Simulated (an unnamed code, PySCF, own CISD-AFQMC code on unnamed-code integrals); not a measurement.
Series SiXY, Y = H, computed as singlets and as triplets. Isolated molecules, 0 K electronic values unless said otherwise. One relaxed conformer stands for each flexible species; it need not be the lowest. Strings in code marks are SMILES.

Quantity: adiabatic spin-state energy, in eV. HF references are unrestricted for open shells and restricted for singlets. The restricted reference of `[SiH2]`, `F[SiH]` and `[SiH]Cl` is unstable towards unrestricted orbitals. AFQMC values (own CISD-AFQMC code on the unnamed code integrals) carry a statistical error of up to ±0.012 eV (one standard error) and the bias of the phaseless constraint.

Level 1: composite: frozen-core CCSD(T) with HF/cc-pV5Z and the correlation energy extrapolated as X^-3 from cc-pVQZ and cc-pV5Z, plus phaseless AFQMC minus CCSD(T) in cc-pVTZ // PBE0-D3(BJ)/def2-TZVP (unnamed code)
Level 2: frozen-core CCSD(T) with HF/cc-pVQZ and the correlation energy extrapolated as X^-3 from cc-pVTZ and cc-pVQZ // PBE0-D3(BJ)/def2-TZVP (unnamed code)
Level 3: PBE0-D3(BJ)/def2-TZVP (PySCF)
Level 4: BP86/6-31G* // PBE0-D3(BJ)/def2-TZVP (PySCF)

| species | level 2 | level 3 | level 4 |
|---|---|---|---|
| `F[SiH]`: multiplicity 3 minus multiplicity 1 | 1.68 | 1.43 | 1.61 |
| `[SiH2]`: multiplicity 3 minus multiplicity 1 | 0.88 | 0.65 | 0.75 |
| `[SiH]Cl`: multiplicity 3 minus multiplicity 1 | 1.48 | 1.24 | 1.38 |

Task: What does level 1 give for each?

Result: 
- `F[SiH]`: multiplicity 3 minus multiplicity 1: 1.66
- `[SiH2]`: multiplicity 3 minus multiplicity 1: 0.88
- `[SiH]Cl`: multiplicity 3 minus multiplicity 1: 1.47
